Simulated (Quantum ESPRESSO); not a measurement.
**Input and output of a self-consistent single point for Li5Sn2 (P1, 7 atoms in the cell) (Quantum ESPRESSO)**

Computed with PBEsol, GBRV 1.5 ultrasoft (PBESOL) pseudopotentials (plane waves; Quantum ESPRESSO 7.5).

The input file:

```fortran
&CONTROL
 calculation = 'scf'
 outdir = './work'
 pseudo_dir = './'
 tprnfor = .true.
 tstress = .true.
/
&SYSTEM
 ibrav = 0
 celldm(1) = 13.3995879344
 nat = 7
 ntyp = 2
 ecutwfc = 40
 ecutrho = 200
 occupations = 'smearing'
 smearing = 'marzari-vanderbilt'
 degauss = 0.019992
/
&ELECTRONS
 conv_thr = 1.0d-9
/
ATOMIC_SPECIES
Li     6.9400  li_pbesol_v1.4.uspp.F.UPF
Sn   118.7100  sn_pbesol_v1.4.uspp.F.UPF
ATOMIC_POSITIONS {crystal}
Li    0.4930170000    0.5000690000    0.5082360000
Li    0.3562270000    0.3593360000    0.3500520000
Li    0.6501080000    0.6354660000    0.6517090000
Li    0.2082320000    0.2196030000    0.2100910000
Li    0.7823820000    0.7820120000    0.7887180000
Sn    0.0779170000    0.0723600000    0.0675220000
Sn    0.9321160000    0.9311540000    0.9236720000
K_POINTS {automatic}
5 5 5  0 0 0
CELL_PARAMETERS {alat}
   0.3319187419     0.1916334296     0.9236376873
  -0.3319187419     0.1916334296     0.9236376873
   0.0000000000    -0.3832667182     0.9236376873
```

Output, abridged:

```
     G-vector sticks info
     --------------------
     sticks:   dense  smooth     PW     G-vecs:    dense   smooth      PW
     Sum        1793    1415    433                40447    28915    4875

     bravais-lattice index     =            0
     lattice parameter (alat)  =      13.3996  a.u.
     unit-cell volume          =     848.0670 (a.u.)^3
     number of atoms/cell      =            7
     number of atomic types    =            2
     number of electrons       =        43.00
     number of Kohn-Sham states=           26
     kinetic-energy cutoff     =      40.0000  Ry
     charge density cutoff     =     200.0000  Ry
     scf convergence threshold =      1.0E-09
     mixing beta               =       0.7000
     number of iterations used =            8  plain     mixing
     Exchange-correlation= SLA  PW   PSX  PSC
                           (   1   4  10   8   0   0   0)

     crystal axes: (cart. coord. in units of alat)
               a(1) = (   0.331919   0.191633   0.923638 )
               a(2) = (  -0.331919   0.191633   0.923638 )
               a(3) = (   0.000000  -0.383267   0.923638 )

     reciprocal axes: (cart. coord. in units 2 pi/alat)
               b(1) = (  1.506393  0.869716  0.360892 )
               b(2) = ( -1.506393  0.869716  0.360892 )
               b(3) = (  0.000000 -1.739432  0.360892 )

     ./li_pbesol_v1.4.uspp.F.UPF
     Pseudo is Ultrasoft, Zval =  3.0
     Using radial grid of  751 points,  5 beta functions with:
     Q(r) pseudized with 10 coefficients,  rinner =    1.150   1.150   1.150

     ./sn_pbesol_v1.4.uspp.F.UPF
     Pseudo is Ultrasoft + core correction, Zval = 14.0
     Using radial grid of  891 points,  6 beta functions with:
     Q(r) pseudized with  8 coefficients,  rinner =    1.350   1.350   1.350
                                                       1.350   1.350

     atomic species   valence    mass     pseudopotential
     Li                3.00     6.94000     Li( 1.00)
     Sn               14.00   118.71000     Sn( 1.00)

     No symmetry found

   Cartesian axes

     site n.     atom                  positions (alat units)
         1        Li     tau(   1) = (  -0.0023407  -0.0044815   1.3866776  )
         2        Li     tau(   2) = (  -0.0010319   0.0029625   0.9842422  )
         3        Li     tau(   3) = (   0.0048600  -0.0034194   1.7893476  )
         4        Li     tau(   4) = (  -0.0037742   0.0014666   0.5892125  )
         5        Li     tau(   5) = (   0.0001228  -0.0024992   2.1734229  )
         6        Sn     tau(   6) = (   0.0018445   0.0029192   0.2011674  )
         7        Sn     tau(   7) = (   0.0003193   0.0030521   2.5741247  )

     number of k points=    63  Marzari-Vanderbilt smearing, width (Ry)=  0.0200
                       cart. coord. in units 2pi/alat
        k(    1) = (   0.0000000   0.0000000   0.0000000), wk =   0.0160000
        k(    2) = (   0.0000000  -0.3478865   0.0721784), wk =   0.0320000
        k(    3) = (   0.0000000  -0.6957730   0.1443568), wk =   0.0320000
   [... 60 lines left out ...]

     Dense  grid:    40447 G-vectors     FFT dimensions: (  64,  64,  64)

     Smooth grid:    28915 G-vectors     FFT dimensions: (  54,  54,  54)

     Initial potential from superposition of free atoms

     starting charge      38.7459, renormalised to      43.0000

     Self-consistent Calculation

     iteration #  1     ecut=    40.00 Ry     beta= 0.70
     Davidson diagonalization with overlap
     ethr =  1.00E-02,  avg # of iterations =  2.5

     total energy              =    -387.06026474 Ry
     estimated scf accuracy    <       6.90000529 Ry

     iteration #  2     ecut=    40.00 Ry     beta= 0.70
     Davidson diagonalization with overlap
     ethr =  1.00E-02,  avg # of iterations =  3.0

     total energy              =    -389.21110523 Ry
     estimated scf accuracy    <       2.83427769 Ry

     iteration #  3     ecut=    40.00 Ry     beta= 0.70
     Davidson diagonalization with overlap
     ethr =  6.59E-03,  avg # of iterations =  2.0

     total energy              =    -389.83054630 Ry
     estimated scf accuracy    <       0.14092993 Ry

   [... 7 blocks of this kind left out ...]

     iteration # 11     ecut=    40.00 Ry     beta= 0.70
     Davidson diagonalization with overlap
     ethr =  1.10E-10,  avg # of iterations =  2.1

     total energy              =    -389.88417494 Ry
     estimated scf accuracy    <          1.2E-09 Ry

     iteration # 12     ecut=    40.00 Ry     beta= 0.70
     Davidson diagonalization with overlap
     ethr =  2.69E-12,  avg # of iterations =  6.2

     End of self-consistent calculation

          k = 0.0000 0.0000 0.0000 (  3631 PWs)   bands (ev):

   -40.3014 -39.9949 -39.9718 -39.8125 -39.8086 -15.3165 -15.1563 -15.1557
   -15.0582 -15.0577 -15.0393 -15.0389 -15.0260 -15.0250 -14.9712  -2.9970
    -0.4803   2.2111   5.5236   5.6099   6.6620   6.7119   7.9617   8.2154
     8.3052   8.7942

          k = 0.0000-0.3479 0.0722 (  3621 PWs)   bands (ev):

   -40.3012 -39.9930 -39.9737 -39.8123 -39.8089 -15.3156 -15.1576 -15.1559
   -15.0570 -15.0561 -15.0387 -15.0373 -15.0259 -15.0251 -14.9704  -2.8154
    -0.3542   2.4705   3.9169   4.9568   5.3722   5.9297   7.8465   8.1806
     9.2972   9.4050

   [... 61 blocks of this kind left out ...]

     the Fermi energy is     5.8600 ev

!    total energy              =    -389.88417494 Ry
     estimated scf accuracy    <          5.9E-10 Ry
     smearing contrib. (-TS)   =      -0.00012355 Ry
     internal energy E=F+TS    =    -389.88405139 Ry

     The total energy is F=E-TS. E is the sum of the following terms:
     one-electron contribution =    -196.49064522 Ry
     hartree contribution      =     110.72783041 Ry
     xc contribution           =    -101.78433648 Ry
     ewald contribution        =    -202.33690009 Ry

     convergence has been achieved in  12 iterations

     Forces acting on atoms (cartesian axes, Ry/au):

     atom    1 type  1   force =     0.00026077    0.00183034   -0.00002365
     atom    2 type  1   force =     0.00225213   -0.00125934   -0.00156252
     atom    3 type  1   force =    -0.00295780    0.00388000   -0.00087158
     atom    4 type  1   force =     0.00176118   -0.00088722    0.00287072
     atom    5 type  1   force =     0.00007518    0.00199521    0.00589135
     atom    6 type  2   force =    -0.00167367   -0.00255220    0.01035517
     atom    7 type  2   force =     0.00028220   -0.00300679   -0.01665949

     Total force =     0.022161     Total SCF correction =     0.000008

          total   stress  (Ry/bohr**3)                   (kbar)     P=       -3.62
  -0.00004359  -0.00000071  -0.00000406           -6.41       -0.10       -0.60
  -0.00000071  -0.00004509   0.00000319           -0.10       -6.63        0.47
  -0.00000406   0.00000319   0.00001485           -0.60        0.47        2.18

   JOB DONE.
```

The run converged in 12 iterations.

The starting cell comes from a database of computed structures (which also holds hypothetical and non-ambient phases and stackings), without a prior relaxation at this level. Its atoms were displaced at random from the sites of space group no. 166.

Cost on one core of a shared machine: roughly 3 min.
